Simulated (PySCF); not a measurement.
Gas-phase reaction: 2 GeH3 + 4 GeCl4 + Cl2 = 6 GeHCl3

Computed with PySCF and rigid-rotor harmonic-oscillator thermochemistry at 1 bar. † marks an energy on the PBE0/def2-TZVP geometry and frequencies; other levels use their own. Open shells (unrestricted): GeH3 (multiplicity 2); the rest are closed-shell singlets. B3LYP is the form with VWN-RPA correlation. Ge: all electrons, no relativistic terms. GeH3: computed as isolated molecules; such fragments, hydroxides, amides, oligomers or adducts are transient or little studied in the gas.

r2SCAN/def2-TZVP† gives ΔH°(298 K) = -596 kJ.

Task: What do B3LYP/def2-TZVP†, HF/def2-TZVP†, PBE0/def2-TZVP give?

Result: B3LYP/def2-TZVP†: -591 kJ; HF/def2-TZVP†: -577 kJ; PBE0/def2-TZVP: -600 kJ. For scale, ΔH°(298 K) is -596 kJ at this level, -602 kJ at ωB97M-V/def2-TZVP†, and runs from -661 to -570 kJ over the 20 levels computed.
